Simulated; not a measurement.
Consider the energy change from cell B to cell A (1 Ga replaced by Fe, in a slab cell with four atoms a plane). Reaction: cell B + Fe (bcc) → cell A + Ga (Cmce). The sign is products less reactants.

Cell A: a slab of GaN (wurtzite, P6₃mc) cut along (0001), 34 atoms, hexagonal cell of 6.44 Å (35.9 Å²), symmetry Cm within 0.02 Å, 11.5 Å thick under 16 Å of vacuum, in-plane vectors held at the crystal's; planes from bottom to top: Ga | Ga4N4 | N4 | Ga4 | N4 | Ga4 | Ga4N4 | Fe, its two faces unlike (dipole correction applied); added, foreign or displaced atoms, above the top plane and below the bottom plane: Ga bound to 3 N at 2.07 Å; Fe bound to 3 Ga at 2.49–2.56 Å; partly filled levels (a metallic host or states in the gap) with PBE; spin state with PBE: net moment 2.9 μB a cell, k-point mesh 4×4×1.
```
CELL_PARAMETERS angstrom
      6.43675     0.00000     0.00000
      3.21837     5.57439     0.00000
      0.00000     0.00000    27.27423
ATOMIC_POSITIONS crystal
  N  0.00017 0.00017 0.33437
  Ga 0.15841 0.15841 0.35637
  N  0.16710 0.16710 0.42947
  Ga 0.99966 0.99966 0.45014
  N  0.99910 0.99910 0.52348
  Ga 0.16756 0.16756 0.54311
  N  0.16749 0.16749 0.61389
  Ga 0.00665 0.00665 0.64417
  N  0.02158 0.48951 0.32938
  Ga 0.15930 0.68342 0.35619
  N  0.16845 0.66557 0.42933
  Ga 0.99438 0.50369 0.44819
  N  0.99650 0.50315 0.52222
  Ga 0.16094 0.66834 0.54537
  N  0.15992 0.66904 0.62202
  Ga 0.00411 0.48770 0.64635
  N  0.48951 0.02158 0.32938
  Ga 0.68342 0.15930 0.35619
  N  0.66557 0.16845 0.42933
  Ga 0.50369 0.99438 0.44819
  N  0.50315 0.99650 0.52222
  Ga 0.66834 0.16094 0.54537
  N  0.66904 0.15992 0.62202
  Ga 0.48770 0.00411 0.64635
  N  0.48942 0.48942 0.32893
  Ga 0.66664 0.66664 0.33994
  N  0.66612 0.66612 0.42184
  Ga 0.50268 0.50268 0.44917
  N  0.50041 0.50041 0.52572
  Ga 0.66928 0.66928 0.54641
  N  0.66866 0.66866 0.62173
  Ga 0.49913 0.49913 0.63059
  Ga 0.33313 0.33313 0.28803
  Fe 0.16949 0.16949 0.71027
```

Cell B: a slab of GaN (wurtzite, P6₃mc) cut along (0001), 34 atoms, hexagonal cell of 6.44 Å (35.9 Å²), symmetry Cm within 0.02 Å, 11.4 Å thick under 16 Å of vacuum, in-plane vectors held at the crystal's; planes from bottom to top: Ga | Ga4N4 | N4 | Ga4 | N4 | Ga4 | Ga4N4 | Ga, its two faces unlike (dipole correction applied); added, foreign or displaced atoms, above the top plane and below the bottom plane: Ga bound to 3 N at 2.01 Å; Ga bound to 3 Ga at 2.51–2.52 Å; partly filled levels (a metallic host or states in the gap) with PBE; spin state with PBE: run without spin, k-point mesh 4×4×1.
```
CELL_PARAMETERS angstrom
      6.43675     0.00000     0.00000
      3.21837     5.57439     0.00000
      0.00000     0.00000    27.27423
ATOMIC_POSITIONS crystal
  N  0.99991 0.99991 0.33247
  Ga 0.15660 0.15660 0.35668
  N  0.16679 0.16679 0.42861
  Ga 0.99995 0.99995 0.45115
  N  0.99954 0.99954 0.52309
  Ga 0.16714 0.16714 0.54510
  N  0.16714 0.16714 0.61535
  Ga 0.00236 0.00236 0.64643
  N  0.02227 0.48908 0.32879
  Ga 0.15735 0.68671 0.35675
  N  0.16785 0.66618 0.42873
  Ga 0.99503 0.50280 0.44868
  N  0.99719 0.50169 0.52163
  Ga 0.16176 0.66798 0.54565
  N  0.16158 0.66862 0.61980
  Ga 0.00217 0.49563 0.64724
  N  0.48908 0.02227 0.32879
  Ga 0.68671 0.15735 0.35675
  N  0.66618 0.16785 0.42873
  Ga 0.50280 0.99503 0.44868
  N  0.50169 0.99719 0.52163
  Ga 0.66798 0.16176 0.54565
  N  0.66862 0.16158 0.61980
  Ga 0.49563 0.00217 0.64724
  N  0.48913 0.48913 0.32855
  Ga 0.66675 0.66675 0.34105
  N  0.66636 0.66636 0.42039
  Ga 0.50259 0.50259 0.44958
  N  0.50084 0.50084 0.52393
  Ga 0.66919 0.66919 0.54649
  N  0.66903 0.66903 0.62030
  Ga 0.49971 0.49971 0.63058
  Ga 0.33337 0.33337 0.29143
  Ga 0.16640 0.16640 0.71000
```

Reference: Ga (Cmce), 4 atoms in the cell, k-point mesh 16×16×14 on the run's own vectors. Conventional cell: a = 4.5914 Å, b = 7.7352 Å, c = 4.5770 Å, α = β = γ = 90.00°.

Reference: Fe (bcc, Im-3m), 1 atom in the cell; spin state with PBE: net moment 2.2 μB a cell, k-point mesh 30×30×30 on the run's own vectors. Conventional cell: a = 2.832 Å, b = 2.832 Å, c = 2.832 Å, α = 90.00°, β = 90.00°, γ = 90.00°.

Computed with an electronic-structure code (plane waves, PAW), the program's default PAW set, cutoff 420 eV. The structures are at rest with PBE, within the held lattices. Neutral cells; Fermi-Dirac smearing of at most 0.10 eV in the solids, energies taken to zero width. Larger cells are relaxed from a start prepared with the learned potential CHGNet, on a coarser mesh till forces fall under 0.03 eV/Å, which some starts already meet. A dispersion term (D3(BJ), or D4 for r2SCAN) was computed beside these levels and is taken off wherever the name lacks it. Space groups of crystals are read within 0.01 Å. Static lattices, no vibrational contributions. No structure search was made; lower ones may exist. No Hubbard U is applied. Spin states are those reached from the starting moments, not proven ground states. No correction for cell size. Cell A has symmetry Cm within 0.02 Å and got no random move, so less symmetric positions, which may lie lower, weren't tried.

Q: What is the computed value (PBE)?

A: 2.10 eV, for cell B + Fe (bcc) → cell A + Ga (Cmce).

The program is a quantum-chemistry and plane-wave code.
